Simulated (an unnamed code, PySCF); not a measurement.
Some isomers of C3H3N2, charge -1, singlet:

A. [c-]1ccn[nH]1
B. c1cn[n-]c1
C. [c-]1cn[nH]c1
D. [c-]1cc[nH]n1

Quantity: relative energy (enthalpy at 298 K, with B3LYP-D3(BJ) rigid-rotor harmonic-oscillator terms from PySCF), kJ/mol. Geometries: B3LYP-D3(BJ)/def2-TZVP minima from the unnamed code. Unstable Hartree-Fock reference: [c-]1cn[nH]c1. Cores are frozen in the correlated levels unless marked. No spin-orbit coupling. No relativistic terms. CBS marks a two-point X^-3 extrapolation of the correlation energy; Hartree-Fock from the larger set. Anions need diffuse functions, which plain sets lack and def2-D sets hold few of. Values are relative to the lowest entry of each level; other isomers of the formula, not listed, may lie lower.

```csv
,RI-HF/aug-cc-pVTZ (unnamed code),B3LYP/def2-TZVPD (unnamed code),BHLYP-D3(BJ)/def2-TZVPD (unnamed code + dftd3),"CCSD(T)/CBS(aug-cc-pVTZ,aug-cc-pVQZ) (unnamed code)"
A,119.9,126.5,126.3,(withheld)
B,0.0,0.0,0.0,(withheld)
C,182.4,177.8,182.4,(withheld)
D,198.0,190.7,197.9,(withheld)
```

**Question.** Fill in the missing entries.

**Answer.** 
- A, CCSD(T)/CBS(aug-cc-pVTZ,aug-cc-pVQZ) (unnamed code): 125.5
- B, CCSD(T)/CBS(aug-cc-pVTZ,aug-cc-pVQZ) (unnamed code): 0.0
- C, CCSD(T)/CBS(aug-cc-pVTZ,aug-cc-pVQZ) (unnamed code): 176.9
- D, CCSD(T)/CBS(aug-cc-pVTZ,aug-cc-pVQZ) (unnamed code): 191.4
